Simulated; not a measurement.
Checking a run of the program on the (100) slab of GaP (cut from a parent of space group no. 216; 4 atoms in the cell). The aim is a self-consistent single point with DFT, PBE, plane waves, default PAW files.

Cell that was meant: a = 3.8125 Å, b = 5.3917 Å, c = 18.0887 Å, α = 90.00°, β = 90.00°, γ = 135.00°.

Part of the input:

```yaml
crystal:
  lattice:
    - [2.01747400, 0.00000000, 0.00000000]
    - [-2.01747400, 2.01747400, 0.00000000]
    - [0.00000000, 0.00000000, 9.57212800]
  atoms:
    - { symbol: Ga, position: [0.00000000, 0.00000000, 0.61301800] }
    - { symbol: Ga, position: [0.00000000, 0.50000000, 0.46232700] }
```

The program printed (abridged):

```
WARN basis.ecutwfc = 420 eV, the default
WARN dft: RAYON_NUM_THREADS=1 ignored (pool sized by the plan → 1); use --threads N
   [... lines left out ...]
Symmetry: 4 space group operations
Space group: Pmm2 (ITA 25), of the structure as read, at distance tolerance 3.4e-5 Å
k-points: 36 of 100
Initial density: superposition of atomic densities (neutral atoms: chi_scale 0, normalization atom), corrected by the library's trained network
Initial wavefunctions: pseudopotential atomic-orbital guess
Eigensolver: davidson
Functional: x = pbe(κ = 0.804, μ = 0.2195149727645171), c = pbe(β = 0.06672455060314922)
SCF iter   1: F=—  HF=-11019.437162 eV  |F-HF|=—  |Δ(HF+E_count)|=         —  Δρ=2.45e0  dr2=1.77e4  ethr=1.77e-3  p=1.387 e·Å  D=6.44e0 V/Å  ΔV_dip=-61.67 eV  dr2_dipole=1.20e4  V_vac-E_F(+/−)=-53.70/10.12 eV  ⟨swp⟩=91.3  Hψ=38111  notcnv=6  defer=90
all-band conjugate gradients solve this SCF's bands
efield: sawtooth ramp at fractional position 0.9500 (placed from the atoms, in the widest stretch of the axis that holds none …
   [... lines left out ...]
WARN: efield: at this solve's end the planar-averaged density reaches 8.57e-3 e/Å³ inside the ramp window [0.8455, 0.1545] (bound 1e-5 e/Å³) …
SCF 1 converged in 31 iterations: F = -8855.358956 eV  dr2 = 1.22e-8
Stability not checked (fill_not_monotonic)
Free energy (F): -8855.358956 eV
Internal energy: -8855.356925 eV  (E = F + TS)
E sigma→0 (E₀):  -8855.358449 eV
Entropy (-TS):   -0.002031 eV (-0.508 meV/atom)
Fermi energy:    19.399410 eV
Dipole field:    D = 0.022812 V/Å  (p = 0.004912 e·Å, saw-weighted, corrected)
Work function:   Φ+ = withheld (plateau slope 1.3e0 eV/Å)   Φ− = withheld (plateau slope 7.2e-1 eV/Å)
   [... lines left out ...]
Levels:          The Fermi level and band energies are counted from a zero that moves with the ramp; work functions are not
   [... lines left out ...]
--- Forces (eV/Å), atoms counted from 1 ---
  atom   1  Ga     0.00000000     0.00000000   151.15596536
  atom   2  Ga    -0.00000000     0.00000000   -19.75306804
  atom   3  P     -0.00000000     0.00000000  -145.99033045
  atom   4  P      0.00000000     0.00000000    14.58611144
```

### Question
Is this run sound? If not, what is wrong?

### Answer
The run is not sound. The fault is this: lattice multiplied by the bohr radius once too often. 1 bohr is 0.529 Å, so a mix-up scales every length by 1.89 or 0.529 and the volume by 6.75 or 0.148. To fix it, give the lengths in the unit that the key or card expects. The run converged in 31 iterations without an error; against the sound input the free energy rises by 55.1 eV/atom and the largest force goes from 0.908 to 151.2 eV/Å.

The sound input it was made from differs as follows (other fixes are possible):
```diff
-    - [2.01747400, 0.00000000, 0.00000000]
-    - [-2.01747400, 2.01747400, 0.00000000]
-    - [0.00000000, 0.00000000, 9.57212800]
+    - [3.81247300, 0.00000000, 0.00000000]
+    - [-3.81247300, 3.81247300, 0.00000000]
+    - [0.00000000, 0.00000000, 18.08870000]
```

With that input, the run converged in 10 iterations: free energy E − TS (on the zero of these files) -9075.8048 eV; Fermi level (on the code's own zero) -1.39 eV; largest force (vector length) 0.908 eV/Å (DFT, PBE, plane waves, default PAW files).

On the sound input: the starting cell comes from a database of computed structures (which also holds hypothetical and non-ambient phases and stackings), without a prior relaxation at this level. The slab is cut from that crystal, and its faces are unrelaxed. Its lattice was rescaled in the plane by a random factor within 2.5 % of one. Spin polarisation is off, though cut faces can carry moments; the slab shows no gap.

Keys are those of the program.
